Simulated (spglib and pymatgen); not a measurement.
# K$_{2}$Zn$_{3}$S$_{4}$ in Ibam

Space group Ibam (No. 72); a = 5.692 Å, b = 10.892 Å, c = 13.211 Å, α = β = γ = 90.00°

```tsv
atom	site	symmetry	x	y	z
K	8j	..m	0.2646	0.3777	0.0000
Zn	4b	222	0.0000	0.5000	0.2500
Zn	8g	.2.	0.0000	0.2237	0.2500
S	16k	1	0.2763	0.1319	0.1470
```

Task: How many optical modes are there at Γ, of which symmetry, and which show in IR and Raman spectra?

Result: Point group mmm, 18 atoms in the primitive cell, 54 modes. Γ = 6Ag + 8B1g + 6B2g + 7B3g + 5Au + 7B1u + 7B2u + 8B3u. Acoustic: B1u + B2u + B3u. IR active: 6B1u + 6B2u + 7B3u. Raman active: 6Ag + 8B1g + 6B2g + 7B3g. Silent: 5Au. (Labels as in phonopy's character tables, standard setting.)

Structure: Materials Project mp-1147664, relaxed with DFT. Analysis: spglib and pymatgen, 0.01 Å.
